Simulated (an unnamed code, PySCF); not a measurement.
Molecule: C₂HO₂ (charge 0, doublet). It need not be the lowest isomer of its formula. SMILES: O=[C]C=O
Coordinates optimised at B3LYP-D3(BJ)/def2-TZVP (unnamed code):
```xyz
5

C      0.4147     0.5016     0.0051
C      0.0786    -0.8456    -0.0088
O      0.6406     1.6312     0.0168
O     -1.1265    -1.1808    -0.0119
H      0.9280    -1.5394    -0.0163
```
Charge 0, spin multiplicity 2.


Property: enthalpy of formation at 298 K (from the atomisation energy, B3LYP-D3(BJ)/def2-TZVP harmonic zero-point and thermal terms from PySCF, and the atoms' enthalpies of formation in the G2/97 table; no spin-orbit terms, and no core term in the frozen-core levels), in eV. Valence correlation only, unless marked. UHF or UKS for open shells. No spin-orbit coupling. No relativistic terms. The coupled-cluster limit lacks core correlation, which all-electron functionals hold. CBS(X,Y): correlation extrapolated as X^-3; Hartree-Fock from the larger set. The bracket is a focal-point correction in the basis named.

```csv
level,program,enthalpy of formation at 298 K (eV)
TPSS-D4/def2-TZVPD,PySCF + dftd4,-1.11
B3LYP-D4/def2-TZVPD,unnamed code + dftd4,-0.91
B3LYP/def2-TZVPD,unnamed code,-0.81
BHLYP/def2-TZVPD,unnamed code,0.89
MN15-D3(BJ)/def2-TZVPD,PySCF + dftd3,-0.98
RPA@PBE/cc-pVQZ,unnamed code,1.05
RI-MP2/cc-pVQZ,unnamed code,-1.14
"RI-MP2/CBS(cc-pVTZ,cc-pVQZ)",unnamed code,-1.45
SCS-MP2/cc-pVTZ,unnamed code,-0.10
CCSD/STO-3G,unnamed code,3.96
CCSD/cc-pVDZ,unnamed code,2.04
CCSD/cc-pVTZ,unnamed code,0.91
CCSD(T)/6-31G,unnamed code,4.24
"RI-MP2/CBS(cc-pVTZ,cc-pVQZ)+[CCSD(T)-MP2]/cc-pVTZ",unnamed code,-0.58
"RI-MP2/CBS(aug-cc-pVTZ,aug-cc-pVQZ)+[CCSD(T)-MP2]/aug-cc-pVTZ",unnamed code,-0.57
```
